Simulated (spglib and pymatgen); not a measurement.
Pr2Si2PbSe8: one structure

An unreduced description of a crystal follows.

```
CELL_PARAMETERS angstrom
     -5.78427    -7.44933     0.50539
      2.85892    -7.84536     4.41393
     -5.44998    15.95131     2.13715
ATOMIC_POSITIONS crystal
  Pb 0.39018 0.98015 0.03296
  Pb 0.21458 0.65575 0.53296
  Pr 0.69798 0.35605 0.03846
  Pr 0.58498 0.96905 0.53846
  Pr 0.88688 0.34355 0.53066
  Pr 0.08028 0.65015 0.03066
  Se 0.04558 0.35225 0.04746
  Se 0.53278 0.44605 0.85166
  Se 0.91338 0.17595 0.73176
  Se 0.16828 0.68775 0.70626
  Se 0.06488 0.60025 0.82956
  Se 0.71158 0.87775 0.23176
  Se 0.57218 0.32565 0.54746
  Se 0.59928 0.43425 0.35236
  Se 0.03808 0.12705 0.32956
  Se 0.86178 0.61705 0.35166
  Se 0.42938 0.69125 0.22606
  Se 0.22528 0.98895 0.51846
  Se 0.73788 0.97635 0.01846
  Se 0.73258 0.88805 0.72606
  Se 0.34928 0.18425 0.85236
  Se 0.24888 0.10715 0.20626
  Si 0.29218 0.30245 0.76106
  Si 0.80878 0.28585 0.26106
  Si 0.48908 0.00615 0.30426
  Si 0.96928 0.02595 0.80426
```

Q: Reduce this cell to its standard setting and name the space group.

A: Monoclinic, point group m, Pearson symbol mS52; the primitive cell holds 26 atoms. Sites, in one of the equivalent choices of origin:

Space group Cc (No. 9); a = 16.330 Å, b = 9.494 Å, c = 10.739 Å, α = 90.00°, β = 118.68°, γ = 90.00°

```tsv
atom	site	symmetry	x	y	z
Pr	4a	1	0.1566	0.4033	0.2525
Pr	4a	1	0.4987	0.4435	0.2447
Si	4a	1	0.4110	0.2599	0.4789
Si	4a	1	0.0897	0.7417	0.0221
Pb	4a	1	0.3378	0.0878	0.7502
Se	4a	1	0.3313	0.2633	0.2357
Se	4a	1	0.1586	0.7437	0.2647
Se	4a	1	0.4316	0.0403	0.5769
Se	4a	1	0.0592	0.1516	0.0571
Se	4a	1	0.3277	0.6009	0.0514
Se	4a	1	0.0887	0.4866	0.4536
Se	4a	1	0.4429	0.6645	0.4315
Se	4a	1	0.1659	0.1250	0.4308
```

The structure is the DFT-relaxed one (GGA, GGA+U or r2SCAN) of Materials Project entry mp-1220047. (spglib and pymatgen; tolerance 0.01 Å.)
